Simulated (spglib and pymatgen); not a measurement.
Simulated powder pattern, Cu Kα1, λ = 1.54056 Å (kinematic, ideal powder, no thermal factors, no anomalous dispersion; the 14 strongest lines at most, above 1 %, up to 2θ = 90°):

```json
[
 {"2θ (°)": "13.91", "I/Imax (%)": "53"},
 {"2θ (°)": "19.66", "I/Imax (%)": "31"},
 {"2θ (°)": "20.16", "I/Imax (%)": "27"},
 {"2θ (°)": "25.15", "I/Imax (%)": "37"},
 {"2θ (°)": "29.31", "I/Imax (%)": "100"},
 {"2θ (°)": "30.86", "I/Imax (%)": "60"},
 {"2θ (°)": "35.79", "I/Imax (%)": "32"},
 {"2θ (°)": "36.98", "I/Imax (%)": "22"},
 {"2θ (°)": "41.82", "I/Imax (%)": "16"},
 {"2θ (°)": "41.97", "I/Imax (%)": "18"},
 {"2θ (°)": "46.51", "I/Imax (%)": "15"},
 {"2θ (°)": "55.43", "I/Imax (%)": "18"},
 {"2θ (°)": "56.24", "I/Imax (%)": "18"},
 {"2θ (°)": "68.10", "I/Imax (%)": "15"}
]
```

Problem. Which structure gives this pattern?
(A) Cs2Li2SiO4, P-1 (No. 2), a = 5.5542 Å, b = 5.7482 Å, c = 9.2665 Å, α = 84.00°, β = 76.39°, γ = 87.39°
(B) LiSc(SiO3)2, C2/c (No. 15), a = 9.9489 Å, b = 9.0664 Å, c = 5.4137 Å, α = γ = 90.00°, β = 110.68°
(C) LiV(SiO3)2, C2/c (No. 15), a = 9.6282 Å, b = 8.5926 Å, c = 5.3185 Å, α = γ = 90.00°, β = 109.93°
(D) LiFe(SiO3)2, C2/c (No. 15), a = 9.8397 Å, b = 8.8021 Å, c = 5.3627 Å, α = γ = 90.00°, β = 110.80°

Solution. D, LiFe(SiO3)2, C2/c (No. 15), a = 9.8397 Å, b = 8.8021 Å, c = 5.3627 Å, α = γ = 90.00°, β = 110.80°

Other candidates: LiSc(SiO3)2, DFT-relaxed, Materials Project mp-6553; LiV(SiO3)2, DFT-relaxed, Materials Project mp-19043; Cs2Li2SiO4, DFT-relaxed, Materials Project mp-504849.

Coordinates from mp-510708 of the Materials Project (computed, not measured). Analysis: spglib and pymatgen, 0.01 Å.
